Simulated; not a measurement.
Cl3Gd, multiplicity 8, at a GFN2-xTB geometry (such geometries of metal compounds can be far from the true shape) (core potentials on Gd). Base run: CAM-B3LYP/def2-SV(P).

Geometry (Å):
```xyz
4

Gd     0.2823    -0.0490    -0.0548
Cl     2.6927    -0.5629    -0.5878
Cl    -1.7990    -0.3503     1.4510
Cl    -1.9565     1.0977    -0.6570
```
Charge 0, spin multiplicity 8.
Orbitals are unrestricted.
All else is at the program's defaults.
Base energy -2145.89010 Eh.

The base run was repeated with changes; each row names its change, and settings that it needs were set with it.

```json
[
 {"change": "base", "ΔE vs base (mEh)": "0.000", "outcome": "converged"},
 {"change": "final_grid = 10, 20, 41", "ΔE vs base (mEh)": "0.000", "outcome": "converged"},
 {"change": "fitting.mean_field = cc-pVTZ-JKFIT", "ΔE vs base (mEh)": "-", "outcome": "input refused"},
 {"change": "final_grid = 6, 12, 29", "ΔE vs base (mEh)": "-0.004", "outcome": "converged"},
 {"change": "point_charge = charge:0.5 position_ang:4.5748, -0.2116, 3.6932", "ΔE vs base (mEh)": "3.741", "outcome": "converged"},
 {"change": "point_charge = charge:-1.0 position_ang:-2.077, 3.6404, -4.3922", "ΔE vs base (mEh)": "3.092", "outcome": "converged"},
 {"change": "point_charge = charge:1.0 position_ang:-1.5671, -4.269, 4.0098", "ΔE vs base (mEh)": "-4.933", "outcome": "converged"},
 {"change": "forces = on", "ΔE vs base (mEh)": "0.000", "outcome": "converged"},
 {"change": "lower_state_search = light", "ΔE vs base (mEh)": "0.000", "outcome": "converged"},
 {"change": "final_grid = 4, 8, 17", "ΔE vs base (mEh)": "0.201", "outcome": "converged"}
]
```

- fitting.mean_field = cc-pVTZ-JKFIT: ended with `Error: cc-pvtz-jkfit.bse: the basis set cc-pVTZ-JKFIT has no functions for Gd`
